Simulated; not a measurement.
# Stack of Al2SSe under H-SiSi-F chair, unshifted in a perpendicular field, part 2 of 2

Aim: how the stack of Al2SSe under H-SiSi-F chair, unshifted screens a field along its normal, and what the field does to its bands. A positive field points along +c.

Plane-wave DFT, r2SCAN-D4, built-in PAW (the session's first sound run).

So far. Step 17 (Same geometry, cutoff 500 eV, functional r2SCAN (run 2)): The dipole is 0.0678 e·Å. Step 18 (Response at this level): The induced dipole is that of a conductor 10.01 Å thick.

### Step 19. Same geometry, cutoff 420 eV, functional HSE06

This step: plane-wave DFT, HSE06, built-in PAW.

The geometry is kept and the functional is HSE06; other changes against the main runs: SCF threshold 1.0e-10 → 1.0e-09 eV, cutoff 500 → 420, k-mesh 18×18×1 → 6×6×1 and no dispersion term, which doesn't act on the electrons.

Input file input.yaml:

```yaml
crystal:
  lattice:
    - [3.7574202599, 0.0, 0.0]
    - [-1.87871013, 3.2540213978, 0.0]
    - [0.0, 0.0, 29.1185586465]
  atoms:
    - { symbol: Se, position: [0.3333333333, 0.6666666667, 0.3090812327] }
    - { symbol: Al, position: [0.0, 0.0, 0.3481008465] }
    - { symbol: Al, position: [0.0, 0.0, 0.4365484903] }
    - { symbol: S, position: [0.3333333333, 0.6666666667, 0.4690783229] }
    - { symbol: F, position: [0.6666666667, 0.3333333333, 0.5583342442] }
    - { symbol: Si, position: [0.6666666667, 0.3333333333, 0.6133764977] }
    - { symbol: Si, position: [0.3333333333, 0.6666666667, 0.6396837844] }
    - { symbol: H, position: [0.3333333333, 0.6666666667, 0.6909187673] }
kpoints:
  mp_grid: { grid: [6, 6, 1] }
hamiltonian:
  xc: hse06
scf:
  occupations: { method: fermi_dirac, width: 0.05 }
  convergence: { dr2_threshold: 1.0e-09 }
efield:
  axis: 3
  dipole_correction: true
  ramp_position: 0.9317
  ramp_width: 0.1061
  amplitude: 0.1
output:
  write_potential: true
  write_density: true
  volumetric_format: npy
```

Started as:

```sh
$ dft run input.yaml --threads 4 --pin off --max-ram 6144MiB --backend cpu --events-out ev --progress --plain --runs-dir out
```

Wall time 68 s (4 threads of Intel Xeon Platinum 8259CL at 2.50GHz (Skylake/Cascade Lake), shared host); peak memory 5.3 GiB; 4.1 min of CPU time.

The dipole is 0.214 e·Å.

### Step 20. Same geometry, cutoff 420 eV, functional HSE06 (run 2)

Edit input.yaml of step 19 so:

```diff
@@ -26,3 +26,3 @@
   ramp_width: 0.1061
-  amplitude: 0.1
+  amplitude: -0.1
 output:
```

The job ended after 71 s (4 threads; peak memory 5.3 GiB; 4.3 min of CPU time).

The dipole is 0.0806 e·Å.

### Step 21. Side by side

Times are for 4 threads of Intel Xeon Platinum 8259CL at 2.50GHz (Skylake/Cascade Lake), shared host. The runs compared:

```csv
no.,functional,field,dipole along the normal (e·Å),time,memory (GiB)
1,lda,0.1 V/Å,0.2000,3.5 s,0.68
2,lda,-0.1 V/Å,0.05924,3.8 s,0.69
3,pbe,0.1 V/Å,0.1936,3.5 s,0.70
4,pbe,-0.1 V/Å,0.05473,3.9 s,0.71
5,r2scan,0.1 V/Å,0.2031,9 s,1.4
6,r2scan,-0.1 V/Å,0.06783,9 s,1.3
7,hse06,0.1 V/Å,0.2135,68 s,5.3
8,hse06,-0.1 V/Å,0.08061,71 s,5.3
```

### Step 22. Response at this level

This step: plane-wave DFT, HSE06, built-in PAW; response to a field along the normal, atoms held.

The induced dipole is that of a conductor 9.83 Å thick.

### Step 23. A changed input: scf.algorithm = "direct_min"

This step: plane-wave DFT, r2SCAN-D4, built-in PAW.

A run with a changed input: it repeats the earlier run at 0.1 V/Å with scf.algorithm to direct_min.

Edit input.yaml of step 20 so:

```diff
@@ -15,8 +15,13 @@
 kpoints:
-  mp_grid: { grid: [6, 6, 1] }
+  mp_grid: { grid: [18, 18, 1] }
+  band_path:
+    path: [[0, 0, 0], [0.5, 0, 0], [0.33333333, 0.33333333, 0], [0, 0, 0]]
+    npoints: 16
 hamiltonian:
-  xc: hse06
+  xc: r2scan
+  dispersion: d4
 scf:
   occupations: { method: fermi_dirac, width: 0.05 }
-  convergence: { dr2_threshold: 1.0e-09 }
+  convergence: { dr2_threshold: 1.0e-10 }
+  algorithm: direct_min
 efield:
@@ -26,3 +31,3 @@
   ramp_width: 0.1061
-  amplitude: -0.1
+  amplitude: 0.1
 output:
```

The job ended after 86 s (4 threads; peak memory 1.8 GiB).

Numbers from this step:

* dipole along the normal: 0.2032 e·Å
* gap along the path: 1.378 eV
* smallest direct gap along the path: 1.537 eV
* gap, the smaller of path and mesh: 1.378 eV

The electronic bands at the labelled points (eV, zero at the Fermi level of the run, which the smearing sets inside the gap):

```csv
point,band 19,band 20,band 21,band 22,band 23,band 24,band 25,band 26
Γ,-1.78,-1.20,-1.20,-0.94,0.60,2.28,2.93,2.93
halfway,-3.25,-2.42,-2.16,-0.86,1.18,2.34,2.58,3.27
M,-2.92,-2.75,-2.72,-1.77,0.92,1.39,2.01,2.62
halfway,-3.87,-3.44,-2.62,-1.72,1.81,2.15,2.88,3.77
K,-4.51,-3.23,-2.52,-1.76,1.63,2.60,3.57,4.04
halfway,-3.14,-3.01,-2.97,-0.90,1.82,2.80,3.28,3.96
Γ,-1.78,-1.20,-1.20,-0.94,0.60,2.28,2.93,2.93
```

```csv
quantity,this run,earlier run,difference
dipole along the normal (e·Å),0.2032,0.2032,5.2e-7
gap along the path (eV),1.378,1.378,4.0e-6
smallest direct gap along the path (eV),1.537,1.537,5.0e-6
```

Nothing in the table moves by 0.01 in its unit (for the dipole 0.5 % and 5e-5 e·Å). The run took 9 SCF cycles against 14.

On this path the gap is indirect, 1.38 eV, with the valence top between K and Γ and the conduction bottom at Γ. The least direct gap is 1.54 eV.

### Step 24. The same run with other settings

Another changed input: it repeats the earlier run at 0.1 V/Å with scf.occupations.method from fermi_dirac to methfessel_paxton and scf.occupations.width from 0.05 to 0.1.

Edit input.yaml of step 23 so:

```diff
@@ -23,5 +23,4 @@
 scf:
-  occupations: { method: fermi_dirac, width: 0.05 }
+  occupations: { method: methfessel_paxton, width: 0.1 }
   convergence: { dr2_threshold: 1.0e-10 }
-  algorithm: direct_min
 efield:
```

Elapsed: 38 s, on 4 threads; peak memory 1.7 GiB.

Numbers from this step:

```
gap on the k-mesh : 1.379 eV
```

Electronic bands along the path, in eV, zero at the Fermi level of the run, which the smearing sets inside the gap:

```csv
point,band 19,band 20,band 21,band 22,band 23,band 24,band 25,band 26
Γ,-1.70,-1.12,-1.12,-0.86,0.68,2.36,3.02,3.02
halfway,-3.17,-2.34,-2.07,-0.78,1.26,2.42,2.66,3.35
M,-2.84,-2.67,-2.64,-1.69,1.01,1.47,2.09,2.70
halfway,-3.79,-3.36,-2.54,-1.64,1.90,2.23,2.96,3.85
K,-4.43,-3.15,-2.44,-1.68,1.71,2.68,3.66,4.13
halfway,-3.05,-2.92,-2.89,-0.82,1.90,2.89,3.37,4.05
Γ,-1.70,-1.12,-1.12,-0.86,0.68,2.36,3.02,3.02
```

```csv
quantity,this run,earlier run,difference
dipole along the normal (e·Å),0.2032,0.2032,1.2e-6
gap along the path (eV),1.378,1.378,3.0e-6
smallest direct gap along the path (eV),1.537,1.537,4.0e-6
```

Nothing in the table moves by 0.01 in its unit (for the dipole 0.5 % and 5e-5 e·Å).

### Step 25. What came out

```yaml
gap_without_field: 1.18 eV
ionisation_energy_upper_face: 4.03 eV
electron_affinity_upper_face: 2.85 eV
step_between_the_vacuum_levels: -2.01 eV
equivalent_conductor_thickness_atoms_held: 10.00 Å
equivalent_conductor_thickness_lda: 10.4 Å
equivalent_conductor_thickness_pbe: 10.3 Å
equivalent_conductor_thickness_r2scan: 10.0 Å
equivalent_conductor_thickness_hse06: 9.83 Å
```

**Reading.** The induced dipole equals that of a perfect conductor 10.00 Å thick, while the outer atoms lie 11.12 Å apart; an out-of-plane ε follows only once a thickness t is chosen, by 1 − 1/ε = 10.00 Å / t. The two faces differ: the vacuum level above lies 2.01 eV lower than the one below. The gap goes from 1.18 eV to 1.79 eV at 0.35 V/Å. Across the functionals the thickness runs from 9.83 to 10.42 Å; those runs use a coarser k-mesh, so they are to be compared with each other. With the field reversed the gap is 0.82 eV at -0.2 V/Å. Semilocal functionals give gaps that are too small, and excitons are not included. Spin-orbit coupling is left out.

[Logs are printed without paths, hosts, clocks, repeated set-up lines and the standing remarks that a program may print on its own settings, such as how far it seeks lower states.]

[Hosts, paths, dates, database ids (printed as entryN), source tags and the programs' standing remarks are cut or masked in the printed files.]

[Maps of the electrostatic potential energy from the program leave out the sawtooth potential of an applied field or a dipole correction, so their vacuum need not be flat; planar profiles and work functions include it.]
